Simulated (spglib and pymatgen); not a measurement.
# SmMoBrO4: a form to analyse

```
CELL_PARAMETERS angstrom
      7.00345     0.00000     0.00000
     -0.30345     7.42584     0.00000
     -3.27820    -3.27516    10.24629
ATOMIC_POSITIONS crystal
  Sm 0.64330 0.12500 0.73020
  Sm 0.35670 0.87500 0.26980
  Sm 0.39500 0.64690 0.76900
  Sm 0.60500 0.35310 0.23100
  Mo 0.73430 0.81570 0.13380
  Mo 0.26570 0.18430 0.86620
  Mo 0.77480 0.59160 0.63050
  Mo 0.22520 0.40840 0.36950
  Br 0.25790 0.97630 0.51750
  Br 0.74210 0.02370 0.48250
  Br 0.19580 0.71500 0.98110
  Br 0.80420 0.28500 0.01890
  O  0.67390 0.72970 0.96130
  O  0.32610 0.27030 0.03870
  O  0.99940 0.86550 0.20700
  O  0.00060 0.13450 0.79300
  O  0.62500 0.65670 0.20140
  O  0.37500 0.34330 0.79860
  O  0.39160 0.97900 0.81960
  O  0.60840 0.02100 0.18040
  O  0.04040 0.63860 0.67730
  O  0.95960 0.36140 0.32270
  O  0.69840 0.42540 0.70330
  O  0.30160 0.57460 0.29670
  O  0.67940 0.50710 0.45650
  O  0.32060 0.49290 0.54350
  O  0.65990 0.79650 0.69890
  O  0.34010 0.20350 0.30110
```

### Question
Write the same structure as an XYZ file.

### Answer

```xyz
28
Lattice="7.0034 0.0000 0.0000 -0.3034 7.4258 0.0000 -3.2782 -3.2752 10.2463" Properties=species:S:1:pos:R:3 pbc="T T T"
Sm     2.0736    -1.4633     7.4818
Sm     1.3482     5.6140     2.7644
Sm     0.0491     2.2852     7.8794
Sm     3.3727     1.8655     2.3669
Mo     4.4565     5.6190     1.3710
Mo    -1.0347    -1.4684     8.8753
Mo     3.1799     2.3281     6.4603
Mo     0.2420     1.8225     3.7860
Br    -0.1865     5.5550     5.3025
Br     3.6083    -1.4043     4.9438
Br    -2.0619     2.0962    10.0526
Br     5.4837     2.0545     0.1937
O      1.3469     2.2702     9.8498
O      2.0749     1.8805     0.3965
O      6.0580     5.7491     2.1210
O     -2.6362    -1.5984     8.1253
O      3.5177     4.2169     2.0636
O     -0.0958    -0.0663     8.1827
O     -0.2413     4.5856     8.3979
O      3.6631    -0.4349     1.8484
O     -2.1312     2.5239     6.9398
O      5.5530     1.6268     3.3065
O      2.4566     0.8555     7.2062
O      0.9652     3.2951     3.0401
O      3.1078     2.2705     4.6774
O      0.3140     1.8801     5.5689
O      2.0888     3.6257     7.1611
O      1.3331     0.5250     3.0852
```

Coordinates from mp-1194049 of the Materials Project (computed, not measured). (spglib and pymatgen; tolerance 0.01 Å.)
